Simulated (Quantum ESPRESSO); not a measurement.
NaTl3F6, space group Fm-3m (No. 225):

```xyz
10
Lattice="0.0000 4.3747 4.3747 4.3747 0.0000 4.3747 4.3747 4.3747 0.0000" Properties=species:S:1:pos:R:3 pbc="T T T"
Na     0.0000     0.0000     0.0000
Tl     2.1873     2.1873     2.1873
Tl     6.5620     6.5620     6.5620
Tl     4.3747     4.3747     4.3747
F      2.2109     4.3747     4.3747
F      6.5385     4.3747     4.3747
F      4.3747     2.2109     4.3747
F      4.3747     6.5385     4.3747
F      4.3747     4.3747     2.2109
F      4.3747     4.3747     6.5385
```
Geometry: a computed entry of the Materials Project; it was not checked against measured cells. It is NaTl3F6 in Fm-3m; whether this form has been observed was not checked. Stability against distortions was not tested.

| site | Wyckoff letter | site symmetry |
|---|---|---|
| Na | a | m-3m |
| Tl1 | c | -43m |
| Tl2 | b | m-3m |
| F | e | 4mm |

Cores are frozen. Against all-electron runs on small test molecules, this scheme's |Vzz| missed by −6 to +4 % (−29 % in KF) on F.

### Question
Where does symmetry force the field gradient to vanish or to be axial, and what does a PBE PAW density (pw.x of a modified build of Quantum ESPRESSO, JTH datasets) with the all-electron reconstruction of Petrilli and co-workers give?

### Answer
```tsv
site	by symmetry	Vzz (a.u.)	η_Q
Na	vanishes (cubic site)	0	–
Tl1	vanishes (cubic site)	0	–
Tl2	vanishes (cubic site)	0	–
F	axial, η = 0 (an axis of order 3 or more)	0.882	0.00
```
